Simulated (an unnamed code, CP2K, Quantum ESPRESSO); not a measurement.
## LaPdO4 (P1, 6 atoms in the cell) computed with different codes at matched settings

Self-consistent single point.

```xyz
6
Lattice="1.9288 1.1136 6.0043 -1.9288 1.1136 6.0043 0.0000 -2.2272 6.0043" Properties=species:S:1:pos:R:3 pbc="T T T"
La     0.0020     0.0030    -0.0182
Pd    -0.0779    -0.0126     9.0418
O     -0.0471     0.0039    11.0044
O      0.0605    -0.0053     7.0152
O     -0.0611     0.0280     2.7812
O      0.1236    -0.0169    15.2076
```

Shared settings, as the unnamed code writes them: kpoints.mp_grid.grid = 5 5 5; scf.occupations.method = gaussian; scf.occupations.width = 0.272 eV. Potentials and cutoffs stand in the table.

| code | model | pressure (GPa) | largest force (eV/Å) | cutoff |
|---|---|---|---|---|
| CP2K | LDA (Pade form), GPW, DZVP-MOLOPT-SR-GTH basis, GTH-PADE potentials (GTH_POTENTIALS) | -10.41 | 1.667 | grid 500 Ry |
| Quantum ESPRESSO | LDA (PZ), GBRV 1.5 ultrasoft (LDA) pseudopotentials | -9.99 | 1.732 | 40 Ry |
| unnamed code | LDA (PW92), PAW files made with PBE | -11.75 | 1.649 | 420 eV |

Size of the force on each atom (eV/Å): Sizes of forces hide their directions.

```csv
code,La1,Pd2,O3,O4,O5,O6
CP2K,0.370,1.667,0.228,0.762,0.363,0.788
Quantum ESPRESSO,0.374,1.732,0.392,0.617,0.358,0.802
unnamed code,0.371,1.649,0.255,0.656,0.362,0.729
```

On the unnamed code's run: spin polarisation is off; with an odd number of electrons in the cell that forces a metal, and a magnetic state may lie lower.

The spread over the programs that give each value: pressure within 1.76 GPa; largest force within 0.083 eV/Å.

CP2K uses small atom-centred bases, whose incompleteness enters pressures, forces and empty levels differently from a plane-wave cutoff. The unnamed code's pressure is given at a fixed set of plane waves, as the other plane-wave codes print theirs; with its correction for the finite basis it is -11.21 GPa (the shift of 0.54 GPa shows how far the cutoff is from converged). The same LDA comes in different parametrisations, which differ slightly.

The starting cell comes from a database of computed structures (which also holds hypothetical and non-ambient phases and stackings), without a prior relaxation at this level. Its atoms were displaced at random from the sites of space group no. 166.

Keys are those of the unnamed code.
